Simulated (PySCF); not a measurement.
Gas-phase reaction: SnCl₄ + 2 H₂ → SnH₄ + 2 Cl₂

Method: PySCF energies plus ideal-gas RRHO corrections (1 bar). † marks an energy on the PBE0/def2-TZVP geometry and frequencies; other levels use their own. MP2 and CCSD(T) freeze the core. All species are closed-shell singlets. Sn: scalar-relativistic def2 core potential, no spin-orbit coupling. MP2 isn't extrapolated to the basis-set limit; its ΔH°(298 K) is 702.6 kJ in def2-SVP and 684.3 kJ in def2-TZVPP. CCSD(T) isn't extrapolated to the basis-set limit; its ΔH°(298 K) is 654.5 kJ in def2-SVP and 637.5 kJ in def2-TZVPP. The harmonic model lacks anharmonicity and excited electronic states, which grow with temperature; levels with a mode under 35 cm⁻¹ are left out. Soft modes under 120 cm⁻¹ make the harmonic entropy rough for SnCl₄.

ΔH° and ΔS° at 298 K: BLYP/def2-TZVP† 597 kJ, 45 J/K; CCSD(T)/def2-SVP† 655 kJ, 45 J/K; CCSD(T)/def2-TZVPP† 637 kJ, 45 J/K; MP2/def2-TZVPP† 684 kJ, 45 J/K; PBE/def2-TZVP† 603 kJ, 45 J/K; PBE0/def2-TZVP 622 kJ, 45 J/K.

Q: With the heat capacities included, give log10 K (1 bar) at 600, 1000, 1600, 1800, 2000 K from BLYP/def2-TZVP†, CCSD(T)/def2-SVP†, CCSD(T)/def2-TZVPP†, MP2/def2-TZVPP†, PBE/def2-TZVP†, PBE0/def2-TZVP.

A: 
```tsv
T (K)	BLYP/def2-TZVP†	CCSD(T)/def2-SVP†	CCSD(T)/def2-TZVPP†	MP2/def2-TZVPP†	PBE/def2-TZVP†	PBE0/def2-TZVP
600	-49.9	-55.0	-53.5	-57.5	-50.5	-52.1
1000	-29.5	-32.5	-31.6	-34.1	-29.8	-30.8
1600	-18.1	-20.0	-19.4	-20.9	-18.3	-18.9
1800	-15.9	-17.6	-17.1	-18.5	-16.1	-16.7
2000	-14.2	-15.8	-15.3	-16.5	-14.4	-14.9
```
